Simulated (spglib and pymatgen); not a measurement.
Tm$_{3}$(In$_{2}$Co)$_{2}$ structure problem

```
CELL_PARAMETERS angstrom
      7.80596     0.00000     0.00000
     -3.90298     6.76016     0.00000
      0.00000     0.00000     3.56235
ATOMIC_POSITIONS crystal
  Tm 0.96079 0.58287 0.50000
  Tm 0.62208 0.03921 0.50000
  Tm 0.41713 0.37792 0.50000
  In 0.74280 0.74455 0.00000
  In 0.00175 0.25720 0.00000
  In 0.25545 0.99825 0.00000
  In 0.33333 0.66667 0.00000
  Co 0.00000 0.00000 0.50000
  Co 0.66667 0.33333 0.00000
```

### Question
Give the reciprocal lattice vectors (with 2π) and the volume of the Brillouin zone.

### Answer
rows in 1/Å:
```
0.8049  0.4647  0.0000
0.0000  0.9294  0.0000
0.0000  0.0000  1.7638
```

Zone volume 1.320 Å⁻³.

### Question
Reduce the Γ-centred 12×12×12 Monkhorst–Pack mesh by symmetry and time reversal: how many points are left?

### Answer
182 of 1728.

The structure is the DFT-relaxed one (GGA, GGA+U or r2SCAN) of Materials Project entry mp-1206804. Analysis: spglib and pymatgen, 0.01 Å.
